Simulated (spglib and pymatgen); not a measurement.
# Cs2NaPrCl6 structure problem

```
Cs2NaPrCl6
1.0
    0.00000     5.56102     5.56102
    5.56102     0.00000     5.56102
    5.56102     5.56102     0.00000
Cs Na Pr Cl
2 1 1 6
Direct
  0.75000   0.75000   0.75000
  0.25000   0.25000   0.25000
  0.50000   0.50000   0.50000
  0.00000   0.00000   0.00000
  0.75213   0.24787   0.24787
  0.24787   0.75213   0.75213
  0.24787   0.75213   0.24787
  0.75213   0.24787   0.75213
  0.24787   0.24787   0.75213
  0.75213   0.75213   0.24787
```

Q: Compute the reciprocal basis b1, b2, b3 (a_i·b_j = 2π δ_ij).

A: rows in 1/Å:
```
-0.5649   0.5649   0.5649
 0.5649  -0.5649   0.5649
 0.5649   0.5649  -0.5649
```

Zone volume 0.7212 Å⁻³.

Q: How many irreducible k-points remain of a Γ-centred 8×8×8 mesh, with time reversal?

A: 29 of 512.

Q: Which high-symmetry points and path would a band plot use?

A: Several could match; the one computed here: the path of Hinuma et al. (seekpath, lattice type cF2): Γ–X, X–U, K–Γ, Γ–L, L–W, W–X.

```
point      k1      k2      k3
-----  ------  ------  ------
Γ      0.0000  0.0000  0.0000
X      0.5000  0.0000  0.5000
U      0.6250  0.2500  0.6250
K      0.3750  0.3750  0.7500
L      0.5000  0.5000  0.5000
W      0.5000  0.2500  0.7500
```

Structure: Materials Project mp-1111820, relaxed with DFT. (spglib and pymatgen; tolerance 0.01 Å.)
